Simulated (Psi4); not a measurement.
Psi4 was given this input:
```
memory 2 GB

molecule mol {
1 2
  B     0.700046    0.994396    1.023372
  H     1.867004    1.183488    0.766356
  H     0.552262    2.151384    0.701885
  H     0.469515    0.719895    2.139140
  C     0.314661    0.355197   -1.387441
  N     0.011229    0.016345    0.014878
  C    -1.450516    0.072086    0.209290
  C     0.476756   -1.358569    0.279683
  H    -0.176833   -0.344112   -2.064374
  H     1.387108    0.308398   -1.567260
  H    -0.034168    1.359378   -1.621105
  H    -1.707343   -0.207634    1.228763
  H    -1.950147   -0.613205   -0.476621
  H    -1.819622    1.079020    0.022969
  H    -0.001033   -2.058848   -0.406697
  H     1.555176   -1.425725    0.147731
  H     0.233843   -1.650718    1.299016
}

set basis sto-3g
set reference uhf

energy('scs-mp2')
print_variables()
```

Task: Estimate the number of basis functions that SCS-MP2/STO-3G run with Psi4 returns for this input.

Result: 37

Task: Predict the MP2 correlation energy from SCS-MP2/STO-3G.

Result: -0.2556 Eh

Task: Predict the SCF-reference <S^2> from SCS-MP2/STO-3G.

Result: 0.759

Task: What nuclear repulsion energy does SCS-MP2/STO-3G give?

Result: 203.3248 Eh

Task: Predict the total energy from SCS-MP2/STO-3G.

Result: -197.337488 Ha

These values belong to the state on which the SCF converged, which isn't shown to be the lowest.
